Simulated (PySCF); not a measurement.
Excitations are Tamm–Dancoff values on a coarser integration grid. The basis has no diffuse functions, so Rydberg states are missing or too high.

Cartesian coordinates (Å):
```xyz
11

C     -0.9557    -0.5715     0.4914
C     -0.1890     0.4424    -0.2814
O     -0.9080     1.4198    -0.8707
C      1.1383     0.4637    -0.4375
C      1.9786    -0.5178     0.1418
N      2.6678    -1.3090     0.6075
H     -0.2994    -1.3175     0.9297
H     -1.6706    -1.0774    -0.1618
H     -1.5153    -0.0853     1.2940
H     -1.8463     1.3049    -0.6924
H      1.5994     1.2477    -1.0207
```
Charge 0, multiplicity 1.

Predict the T1 excitation (TDA), HOMO and brightest of the four lowest singlets (TDA) from PySCF with CAM-B3LYP-D3(BJ)/def2-TZVP.


| Quantity | Value |
|---|---|
| T1 excitation (TDA) | 3.76 eV |
| HOMO | -8.49 eV |
| brightest of the four lowest singlets (TDA) | 6.47 eV |
